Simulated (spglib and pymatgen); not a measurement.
This cell was written in a non-standard basis with a shifted origin.

```cif
data_Ca4Ir4O12
_chemical_formula_sum 'Ca4 Ir4 O12'
_space_group_name_H-M_alt 'P 1'
_space_group_IT_number 1
_cell_length_a 9.50430
_cell_length_b 10.88132
_cell_length_c 9.30254
_cell_angle_alpha 148.750
_cell_angle_beta 131.397
_cell_angle_gamma 75.096
loop_
_space_group_symop_operation_xyz
  'x, y, z'
loop_
_atom_site_label
_atom_site_type_symbol
_atom_site_fract_x
_atom_site_fract_y
_atom_site_fract_z
_atom_site_occupancy
Ca1 Ca 0.42581 0.91800 0.81343 1
Ca2 Ca 0.42581 0.28810 0.68353 1
Ca3 Ca 0.96465 0.95684 0.39111 1
Ca4 Ca 0.96465 0.32694 0.26121 1
Ir1 Ir 0.69523 0.12247 0.53732 1
Ir2 Ir 0.19523 0.12247 0.03732 1
Ir3 Ir 0.69523 0.62247 0.53732 1
Ir4 Ir 0.19523 0.62247 0.03732 1
O1 O 0.55243 0.02160 0.54365 1
O2 O 0.33247 0.06429 0.66909 1
O3 O 0.45257 0.68439 0.40929 1
O4 O 0.05799 0.28981 0.01471 1
O5 O 0.93789 0.66971 0.27451 1
O6 O 0.83803 0.80720 0.61485 1
O7 O 0.05799 0.18065 0.40555 1
O8 O 0.93789 0.56055 0.66535 1
O9 O 0.45257 0.57523 0.80013 1
O10 O 0.83803 0.22334 0.53099 1
O11 O 0.55243 0.43774 0.45979 1
O12 O 0.33247 0.95513 0.05993 1
```

Problem. What is the symmetry of this crystal? Give space group, standard cell and sites.

Solution. Orthorhombic, point group mmm, Pearson symbol oP20; the primitive cell holds 20 atoms. Sites, in one of the equivalent choices of origin:

Space group Pnma (No. 62); a = 5.645 Å, b = 7.646 Å, c = 5.298 Å, α = β = γ = 90.00°

| atom | site | symmetry | x | y | z |
|---|---|---|---|---|---|
| Ca | 4c | .m. | 0.0649 | 0.7500 | 0.0194 |
| Ir | 4b | -1 | 0.0000 | 0.0000 | 0.5000 |
| O | 8d | 1 | 0.1954 | 0.0527 | 0.8101 |
| O | 4c | .m. | 0.0419 | 0.2500 | 0.3928 |

The structure is the DFT-relaxed one (GGA, GGA+U or r2SCAN) of Materials Project entry mp-555735. Worked out with spglib and pymatgen to 0.01 Å.
